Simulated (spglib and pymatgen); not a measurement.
## CaNiBN: a form to analyse

A powder of CaNiBN is tetragonal.

Simulated powder pattern, Cu Kα, λ = 1.54184 Å (kinematic, ideal powder, no thermal factors, no anomalous dispersion; the 18 strongest lines at most, above 1 %, up to 2θ = 90°):

| 2θ (°) | I/Imax (%) |
|---|---|
| 11.61 | 83 |
| 23.33 | 15 |
| 27.82 | 7.4 |
| 34.60 | 18 |
| 35.32 | 47 |
| 37.88 | 100 |
| 43.28 | 68 |
| 51.71 | 37 |
| 53.19 | 7.3 |
| 57.47 | 5.7 |
| 61.14 | 29 |
| 63.72 | 5.5 |
| 64.18 | 28 |
| 72.63 | 9.9 |
| 74.70 | 5.2 |
| 76.16 | 10 |
| 86.84 | 11 |
| 88.36 | 14 |

Q: Assign Miller indices and find the cell.

A: Centring P, a = b = 3.535 Å, c = 7.624 Å, α = β = γ = 90.00°. Lines: 11.61° (001), 23.33° (002), 27.82° (101), 34.60° (102), 35.32° (003), 37.88° (111), 43.28° (112), 51.71° (200), 53.19° (201), 57.47° (202), 61.14° (114), 63.72° (212), 64.18° (203), 72.63° (115), 74.70° (006), 76.16° (220), 86.84° (223), 88.36° (311). The structure behind the pattern has space group P4/nmm, origin choice 1 (No. 129); the lines alone need not fix it.

Structure: Materials Project mp-1079500, relaxed with DFT. By spglib and pymatgen, symprec 0.01 Å.
